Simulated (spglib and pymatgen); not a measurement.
**Tb3Si2Ni structure problem**

Space group Pnma (No. 62); a = 11.333 Å, b = 4.141 Å, c = 11.248 Å, α = β = γ = 90.00°

| atom | site | symmetry | x | y | z |
|---|---|---|---|---|---|
| Tb | 4c | .m. | 0.3815 | 0.2500 | 0.4399 |
| Tb | 4c | .m. | 0.0577 | 0.2500 | 0.3753 |
| Tb | 4c | .m. | 0.2138 | 0.2500 | 0.6974 |
| Si | 4c | .m. | 0.0260 | 0.7500 | 0.1855 |
| Si | 4c | .m. | 0.3033 | 0.2500 | 0.0051 |
| Ni | 4c | .m. | 0.1288 | 0.2500 | 0.1331 |

**Question.** Which lines does a powder of this crystal give with Cu Kα radiation (λ = 1.54184 Å)?

**Answer.** Simulated powder pattern, Cu Kα, λ = 1.54184 Å (kinematic, ideal powder, no thermal factors, no anomalous dispersion; the 30 strongest lines at most, above 1 %, up to 2θ = 90°):

```
2θ (°)  d (Å)  I/Imax (%)          hkl
------  -----  ----------  -----------
24.21   3.676          45        (111)
24.86   3.581          14        (301)
25.02   3.560          14        (103)
27.84   3.205          70        (211)
28.46   3.136          55        (302)
31.12   2.874          50        (212)
32.21   2.779         100        (013)
32.59   2.747          34        (401)
32.82   2.729          44        (104)
33.07   2.709          34        (311)
33.19   2.699          16        (113)
35.48   2.530          19        (402)
35.64   2.519          15        (204)
35.92   2.500          69        (312)
39.36   2.289          31        (411)
40.60   2.222          12        (501)
41.98   2.152          20        (214)
43.27   2.091          23        (205)
43.72   2.070          50        (020)
47.01   1.933          14        (305)
52.07   1.757          22        (513)
52.23   1.751          15        (315)
53.00   1.728          20        (322)
53.31   1.719          17        (610)
54.32   1.689          13        (116)
55.58   1.653          15        (421)
55.73   1.649          20        (124)
56.70   1.623          16        (514)
63.21   1.471          14        (225)
81.75   1.178          14  (912)+(433)
```

Coordinates from mp-1190904 of the Materials Project (computed, not measured). Analysis: spglib and pymatgen, 0.01 Å.
